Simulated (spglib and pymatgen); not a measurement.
# Ca5Bi6(Cl3O2)4: a form to analyse

Space group Immm (No. 71); a = 5.5701 Å, b = 11.2094 Å, c = 22.1981 Å, α = β = γ = 90.00°

```
atom  site  symmetry       x       y       z
----  ----  --------  ------  ------  ------
Ca      4j       mm2  0.5000  0.0000  0.1919
Ca      4h       m2m  0.0000  0.2308  0.5000
Ca      2a       mmm  0.0000  0.0000  0.0000
Bi      8l       m..  0.0000  0.2559  0.1964
Bi      4i       mm2  0.0000  0.0000  0.3020
Cl      4j       mm2  0.0000  0.5000  0.1313
Cl      8l       m..  0.0000  0.2653  0.3777
Cl      4i       mm2  0.0000  0.0000  0.1245
Cl      4g       m2m  0.0000  0.2386  0.0000
Cl      2c       mmm  0.0000  0.0000  0.5000
Cl      2b       mmm  0.5000  0.0000  0.0000
O      16o         1  0.2439  0.1278  0.2491
```

Q: Compute the powder pattern for Cu Kα radiation (λ = 1.54184 Å).

A: Simulated powder pattern, Cu Kα, λ = 1.54184 Å (kinematic, ideal powder, no thermal factors, no anomalous dispersion; the 30 strongest lines at most, above 1 %, up to 2θ = 90°):

| 2θ (°) | d (Å) | I/Imax (%) | hkl |
|---|---|---|---|
| 7.97 | 11.099 | 100 | (002) |
| 14.34 | 6.175 | 7.6 | (013) |
| 15.81 | 5.605 | 3.9 | (020) |
| 15.97 | 5.550 | 5.4 | (004) |
| 17.78 | 4.988 | 5.3 | (110) |
| 24.05 | 3.700 | 5.6 | (006) |
| 25.56 | 3.485 | 30 | (123) |
| 30.28 | 2.951 | 60 | (125) |
| 31.94 | 2.802 | 16 | (040) |
| 32.14 | 2.785 | 17 | (200) |
| 32.97 | 2.717 | 4.1 | (042) |
| 33.16 | 2.701 | 4.0 | (202) |
| 36.33 | 2.473 | 20 | (127) |
| 40.38 | 2.234 | 5.3 | (046) |
| 40.54 | 2.225 | 5.4 | (206) |
| 40.64 | 2.220 | 5.9 | (0 0 10) |
| 45.94 | 1.975 | 16 | (240) |
| 46.71 | 1.945 | 6.5 | (242) |
| 50.80 | 1.797 | 4.8 | (1 2 11) |
| 52.60 | 1.740 | 7.4 | (0 4 10) |
| 52.73 | 1.736 | 7.6 | (2 0 10) |
| 53.17 | 1.723 | 4.5 | (163) |
| 53.44 | 1.715 | 4.6 | (323) |
| 55.89 | 1.645 | 10 | (165) |
| 56.15 | 1.638 | 10 | (325) |
| 58.92 | 1.567 | 4.5 | (1 2 13) |
| 59.81 | 1.546 | 4.4 | (167) |
| 60.05 | 1.541 | 4.6 | (327) |
| 62.99 | 1.476 | 6.5 | (2 4 10) |
| 75.26 | 1.263 | 4.4 | (365) |

Coordinates from mp-1227157 of the Materials Project (computed, not measured). (spglib and pymatgen; tolerance 0.01 Å.)
